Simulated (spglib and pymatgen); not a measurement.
# YbBi$_{2}$ClO$_{4}$ in P4/mmm

Space group P4/mmm (No. 123); a = 3.889 Å, b = 3.889 Å, c = 9.117 Å, α = 90.00°, β = 90.00°, γ = 90.00°

```tsv
atom	site	symmetry	x	y	z
Yb	1a	4/mmm	0.0000	0.0000	0.0000
Bi	2h	4mm	0.5000	0.5000	0.2764
Cl	1b	4/mmm	0.0000	0.0000	0.5000
O	4i	2mm.	0.0000	0.5000	0.1578
```

### Question
Describe the stacking of atomic layers parallel to (100) and the surface mesh of an ideal cut.

### Answer
Surface mesh 3.889 Å × 9.117 Å, angle 90.0°, area 35.45 Å². The stacking repeats (up to a lateral shift) every 3.889 Å. Layers (atoms within 0.1 Å grouped), per mesh:

```json
[
 {"layer": "1", "height (Å)": "0.00", "atoms": "Bi2 O2", "gap to next (Å)": "1.94"},
 {"layer": "2", "height (Å)": "1.94", "atoms": "Cl O2 Yb", "gap to next (Å)": "1.94"}
]
```

The structure is the DFT-relaxed one (GGA, GGA+U or r2SCAN) of Materials Project entry mp-561808. Analysis: spglib and pymatgen, 0.01 Å.
